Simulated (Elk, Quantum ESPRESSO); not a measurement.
An Elk input for a self-consistent single point of CdIn (P1, 2 atoms in the cell) (DFT, LDA (PW92), all-electron FP-LAPW, Elk's shipped species files, APW+lo basis with extra local orbitals):

```
tasks
  0

xctype
  3

rgkmax
  8.0

gmaxvr
  16.0

nxlo
  2

lorbcnd
  .true.

lmaxi
  3

stype
  3

swidth
  0.00183747

avec
    5.9339478677    0.0000000078    0.0000000000
   -2.9669739406    5.1389495943    0.0000000000
    0.0000000000    0.0000000000   10.9072157324

atoms
  2   : nspecies
  'Cd.in'   : spfname
  1   : natoms; atposl, bfcmt below
  0.0160310000  0.0181240000  0.4911410000    0.0 0.0 0.0
  'In.in'   : spfname
  1   : natoms; atposl, bfcmt below
  0.6506360000  0.3152090000  0.0088590000    0.0 0.0 0.0

ngridk
  8 8 4
```

**Question.** Give the Quantum ESPRESSO input for the same structure, mesh, smearing and functional.

**Answer.** One input that does it (others would too):

```fortran
&control
   calculation = 'scf',
   prefix = 'run',
   outdir = './tmp',
   pseudo_dir = './',
   tprnfor = .true.,
   tstress = .true.,
/
&system
   ibrav = 0,
   nat = 2,
   ntyp = 2,
   ecutwfc = 40,
   ecutrho = 200,
   occupations = 'smearing',
   smearing = 'fermi-dirac',
   degauss = 0.0036749,
/
&electrons
   conv_thr = 1.0d-10,
   mixing_beta = 0.3,
/
ATOMIC_SPECIES
Cd   112.4140  cd_lda_v1.uspp.F.UPF
In   114.8180  in_lda_v1.4.uspp.F.UPF
CELL_PARAMETERS angstrom
   3.1401100000     0.0000000000     0.0000000000
  -1.5700550000     2.7194150000     0.0000000000
   0.0000000000     0.0000000000     5.7718500000
ATOMIC_POSITIONS alat
Cd    0.0069690000    0.0156958442    0.9027684320
In    0.4930315000    0.2729789984    0.0162837669
K_POINTS automatic
8 8 4  0 0 0
```

Basis settings and potentials, where a program has them, do not carry over. This input uses DFT, LDA (PZ), plane waves, GBRV 1.5 ultrasoft (LDA) pseudopotentials. LDA parametrisations can differ slightly between programs.

The starting cell comes from a database of computed structures (which also holds hypothetical and non-ambient phases and stackings), without a prior relaxation at this level. Its atoms were displaced at random from the sites of space group no. 187.
